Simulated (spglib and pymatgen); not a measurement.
A powder of Zr$_{11}$Os$_{4}$ is cubic.

Simulated powder pattern, Cu Kα1, λ = 1.54056 Å (kinematic, ideal powder, no thermal factors, no anomalous dispersion; the 18 strongest lines at most, above 1 %, up to 2θ = 90°):

| 2θ (°) | I/Imax (%) |
|---|---|
| 22.84 | 30 |
| 26.43 | 9.9 |
| 32.51 | 4.5 |
| 34.55 | 30 |
| 37.72 | 100 |
| 39.52 | 5.3 |
| 40.10 | 4.9 |
| 44.55 | 34 |
| 54.41 | 11 |
| 58.01 | 6.2 |
| 59.33 | 4.6 |
| 59.76 | 9.6 |
| 61.48 | 7.9 |
| 68.10 | 20 |
| 69.30 | 6.4 |
| 72.86 | 14 |
| 80.56 | 6.7 |
| 85.09 | 18 |

Problem. Assign Miller indices and find the cell.

Solution. Centring F, a = b = c = 13.479 Å, α = β = γ = 90.00°. Lines: 22.84° (222), 26.43° (400), 32.51° (422), 34.55° (511)+(333), 37.72° (440), 39.52° (531), 40.10° (600)+(442), 44.55° (622), 54.41° (800), 58.01° (660)+(822), 59.33° (555)+(751), 59.76° (662), 61.48° (840), 68.10° (844), 69.30° (933)+(771), 72.86° (666)+(10 2 2), 80.56° (880), 85.09° (10 6 2). The structure behind the pattern has space group Fm-3m (No. 225); the lines alone need not fix it.

Structure: Materials Project mp-1193087, relaxed with DFT. (spglib and pymatgen; tolerance 0.01 Å.)
